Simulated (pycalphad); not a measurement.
# Phase fractions of Ta-2.18Al (at.%)

All values are pycalphad results on the COST 507 light-alloy database (1999) (1 atm), not direct measurements. No gas phase is included, though pure Al would boil below 3050 K. The database dates from 1999; later assessments differ in places, in temperatures and in the compounds included. Phase fractions are per mole of atoms. Kinetics are ignored, which matters at the lower temperatures.

```
T (K)  BCC_A2  LIQUID  SIGMA
-----  ------  ------  -----
3050    0.955   0.045      -
2950    1.000       -      -
1150    0.992       -  0.008
1050    0.973       -  0.027
950         …       -      …
850         …       -      …
750     0.935       -  0.065
650     0.927       -  0.073
550     0.922       -  0.078
```

Problem. What belongs in the gaps?

Solution. 
- 950, BCC_A2: 0.958
- 950, SIGMA: 0.042
- 850, BCC_A2: 0.945
- 850, SIGMA: 0.055

Database names, with the compositions (at.%) that they take in these runs: SIGMA: Ta 73 Al 27. BCC_A2 is bcc.
